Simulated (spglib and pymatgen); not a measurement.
NaCd$_{2}$(GeO$_{3}$)$_{3}$ in P-1

Space group P-1 (No. 2); a = 7.1936 Å, b = 7.2573 Å, c = 8.1420 Å, α = 93.96°, β = 102.70°, γ = 90.22°

```json
[
 {"atom": "Na", "site": "2i", "symmetry": "1", "x": "0.2619", "y": "0.3525", "z": "0.5615"},
 {"atom": "Cd", "site": "2i", "symmetry": "1", "x": "0.4107", "y": "0.8586", "z": "0.1470"},
 {"atom": "Cd", "site": "2i", "symmetry": "1", "x": "0.0895", "y": "0.1330", "z": "0.8516"},
 {"atom": "Ge", "site": "2i", "symmetry": "1", "x": "0.4083", "y": "0.3472", "z": "0.2096"},
 {"atom": "Ge", "site": "2i", "symmetry": "1", "x": "0.0529", "y": "0.6484", "z": "0.7932"},
 {"atom": "Ge", "site": "2i", "symmetry": "1", "x": "0.7387", "y": "0.1417", "z": "0.4595"},
 {"atom": "O", "site": "2i", "symmetry": "1", "x": "0.3888", "y": "0.1604", "z": "0.0587"},
 {"atom": "O", "site": "2i", "symmetry": "1", "x": "0.8918", "y": "0.1693", "z": "0.0494"},
 {"atom": "O", "site": "2i", "symmetry": "1", "x": "0.5293", "y": "0.2813", "z": "0.4153"},
 {"atom": "O", "site": "2i", "symmetry": "1", "x": "0.0798", "y": "0.7098", "z": "0.5894"},
 {"atom": "O", "site": "2i", "symmetry": "1", "x": "0.2051", "y": "0.8962", "z": "0.3261"},
 {"atom": "O", "site": "2i", "symmetry": "1", "x": "0.2921", "y": "0.0607", "z": "0.6756"},
 {"atom": "O", "site": "2i", "symmetry": "1", "x": "0.5135", "y": "0.5624", "z": "0.1858"},
 {"atom": "O", "site": "2i", "symmetry": "1", "x": "0.1738", "y": "0.4410", "z": "0.8433"},
 {"atom": "O", "site": "2i", "symmetry": "1", "x": "0.1920", "y": "0.4170", "z": "0.2662"}
]
```

Problem. How many optical modes are there at Γ, of which symmetry, and which show in IR and Raman spectra?

Solution. Point group -1, 30 atoms in the primitive cell, 90 modes. Γ = 45Ag + 45Au. Acoustic: 3Au. IR active: 42Au. Raman active: 45Ag. Silent: none. (Labels as in phonopy's character tables, standard setting.)

Structure: Materials Project mp-727792, relaxed with DFT. By spglib and pymatgen, symprec 0.01 Å.
